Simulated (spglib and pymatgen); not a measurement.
Film: Ce4Cu3(SO)4, I-42m (No. 121), a = b = 5.4852 Å, c = 16.5912 Å, α = β = γ = 90.00°.

Substrate: ZnO, P6₃mc (No. 186), a = b = 3.2373 Å, c = 5.2221 Å, α = β = 90.00°, γ = 120.00°; face (001).

Problem. Find a small coincidence cell for low-index faces of Ce4Cu3(SO)4 on ZnO (001), and its misfit.

Solution. One answer among several that fit: lattice matching after Zur and McGill, cells up to 250 Å², about 3 % in length and 1 % in angle, strain as put on the film; geometry alone, chemistry at the interface ignored.

```csv
film face,film meshes,substrate meshes,area (Å²),side 1 (Å),side 2 (Å),angle (°),strain 1 (%),strain 2 (%)
(001),3,10,90.8,5.61,16.19,90.0,+2.2,-1.6
(100),1,10,90.8,5.61,16.19,90.0,+2.2,-2.4
(110),none,–,–,–,–,–,–,–
(101),4,22,199.7,5.61,35.61,90.0,+2.2,+1.9
```

ZnO: The structure is the DFT-relaxed one (GGA, GGA+U or r2SCAN) of Materials Project entry mp-2133.

The structure is the DFT-relaxed one (GGA, GGA+U or r2SCAN) of Materials Project entry mp-1226848. (spglib and pymatgen; tolerance 0.01 Å.)
